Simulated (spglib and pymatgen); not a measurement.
**TmMgSn in I4/mmm**

```cif
data_Mg4Sn4Tm4
_chemical_formula_sum 'Tm4 Mg4 Sn4'
_space_group_name_H-M_alt 'I4/mmm'
_space_group_IT_number 139
_space_group_name_Hall '-I 4 2'
_cell_length_a 4.34069
_cell_length_b 4.34069
_cell_length_c 15.72244
_cell_angle_alpha 90.000
_cell_angle_beta 90.000
_cell_angle_gamma 90.000
loop_
_atom_site_label
_atom_site_type_symbol
_atom_site_symmetry_multiplicity
_atom_site_Wyckoff_symbol
_atom_site_fract_x
_atom_site_fract_y
_atom_site_fract_z
_atom_site_occupancy
Tm1 Tm 4 e 0.00000 0.00000 0.33231 1
Mg1 Mg 4 c 0.00000 0.50000 0.00000 1
Sn1 Sn 4 e 0.00000 0.00000 0.13701 1
```

Problem. What layers does a cut along (001) meet, and what is the surface unit cell?

Solution. Surface mesh 4.341 Å × 4.341 Å, angle 90.0°, area 18.84 Å². The stacking repeats (up to a lateral shift) every 7.861 Å. Layers (atoms within 0.1 Å grouped), per mesh:

```json
[
 {"layer": "1", "height (Å)": "0.00", "atoms": "Tm", "gap to next (Å)": "0.48"},
 {"layer": "2", "height (Å)": "0.48", "atoms": "Sn", "gap to next (Å)": "2.15"},
 {"layer": "3", "height (Å)": "2.64", "atoms": "Mg2", "gap to next (Å)": "2.15"},
 {"layer": "4", "height (Å)": "4.79", "atoms": "Sn", "gap to next (Å)": "0.48"},
 {"layer": "5", "height (Å)": "5.27", "atoms": "Tm", "gap to next (Å)": "2.59"}
]
```

Coordinates from mp-1072345 of the Materials Project (computed, not measured). By spglib and pymatgen, symprec 0.01 Å.
